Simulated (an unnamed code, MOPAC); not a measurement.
System: SiF3, net charge 1, singlet state. SMILES of the parent species: F[Si](F)F

Atoms: F1, Si2, F3, F4. Bonds: F1-Si2, Si2-F3, Si2-F4.

Bond lengths (Å) and angles (degrees) optimised at PM7 with MOPAC; MNDO with MOPAC; HF/3-21G with the unnamed code, each started from the B3LYP-D3(BJ)/def2-TZVP structure (unnamed code) of the last column. A row stands for all coordinates that are equal there. No wavenumbers were computed at MNDO, so these may be saddle points.

| coordinate | PM7 | MNDO | HF/3-21G | B3LYP-D3(BJ)/def2-TZVP |
|---|---|---|---|---|
| F1-Si2 | 1.513 | 1.544 | 1.560 | 1.523 |
| F1-Si2-F3 | 120.0 | 120.0 | 120.0 | 120.0 |

Mean signed difference of all 3 bond lengths from B3LYP-D3(BJ)/def2-TZVP: PM7 -0.010 Å, MNDO 0.021 Å, HF/3-21G 0.037 Å.
